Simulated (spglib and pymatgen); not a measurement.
## Y(MnSn)$_{6}$ structure problem

The cell below is in an arbitrary setting: basis, origin, orientation and order of atoms are not standard.

```cif
data_Mn6Sn6Y
_chemical_formula_sum 'Mn6 Sn6 Y1'
_space_group_name_H-M_alt 'P 1'
_space_group_IT_number 1
_cell_length_a 5.68764
_cell_length_b 5.68764
_cell_length_c 10.79329
_cell_angle_alpha 121.800
_cell_angle_beta 74.723
_cell_angle_gamma 120.000
loop_
_space_group_symop_operation_xyz
  'x, y, z'
loop_
_atom_site_label
_atom_site_type_symbol
_atom_site_fract_x
_atom_site_fract_y
_atom_site_fract_z
_atom_site_occupancy
Mn1 Mn 0.79372 0.31595 0.16899 1
Mn2 Mn 0.79372 0.81595 0.16899 1
Mn3 Mn 0.29372 0.80973 0.66277 1
Mn4 Mn 0.29372 0.31595 0.16899 1
Mn5 Mn 0.79372 0.30973 0.66277 1
Mn6 Mn 0.79372 0.80973 0.66277 1
Sn1 Sn 0.29372 0.39856 0.75160 1
Sn2 Sn 0.62706 0.72951 0.41588 1
Sn3 Sn 0.96039 0.39618 0.41588 1
Sn4 Sn 0.29372 0.72712 0.08016 1
Sn5 Sn 0.96039 0.89618 0.91588 1
Sn6 Sn 0.62706 0.22951 0.91588 1
Y1 Y 0.29372 0.06284 0.41588 1
```

**Question.** Find the space group, the conventional cell and the occupied Wyckoff positions.

**Answer.** Hexagonal, point group 6/mmm, Pearson symbol hP13; the primitive cell holds 13 atoms. Sites, in one of the equivalent choices of origin:

Space group P6/mmm (No. 191); a = 5.688 Å, b = 5.688 Å, c = 9.173 Å, α = 90.00°, β = 90.00°, γ = 120.00°

| atom | site | symmetry | x | y | z |
|---|---|---|---|---|---|
| Y | 1a | 6/mmm | 0.0000 | 0.0000 | 0.0000 |
| Mn | 6i | 2mm | 0.5000 | 0.5000 | 0.2469 |
| Sn | 2d | -6m2 | 0.3333 | 0.6667 | 0.5000 |
| Sn | 2c | -6m2 | 0.3333 | 0.6667 | 0.0000 |
| Sn | 2e | 6mm | 0.0000 | 0.0000 | 0.3357 |

Structure: Materials Project mp-22260, relaxed with DFT. Worked out with spglib and pymatgen to 0.01 Å.
